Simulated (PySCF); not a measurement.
Gas-phase reaction: 3 SiOF₂ + 3 H₂O = (H₂SiO)₃ + 3 F₂O

Method: PySCF energies plus ideal-gas RRHO corrections (1 bar). † marks an energy on the PBE0/def2-TZVP geometry and frequencies; other levels use their own. MP2 freezes the core. 6-31G* has spherical d functions here. All species are closed-shell singlets. B3LYP is the form with VWN-RPA correlation. SiOF₂, (H₂SiO)₃: computed as isolated molecules; such fragments, hydroxides, amides, oligomers or adducts are transient or little studied in the gas. MP2 isn't extrapolated to the basis-set limit.

B3LYP/6-31G* gives ΔH°(298 K) = 1974 kJ.

Question: What do MP2/def2-TZVPP†, ωB97X-V/def2-TZVP†, PBE0/def2-TZVP give?

Answer: MP2/def2-TZVPP†: 2439 kJ; ωB97X-V/def2-TZVP†: 2122 kJ; PBE0/def2-TZVP: 2157 kJ. For scale, ΔH°(298 K) is 1974 kJ at this level, 2187 kJ at ωB97M-V/def2-TZVP†, and runs from 1893 to 2439 kJ over the 18 levels computed († marks an energy on the PBE0/def2-TZVP geometry).
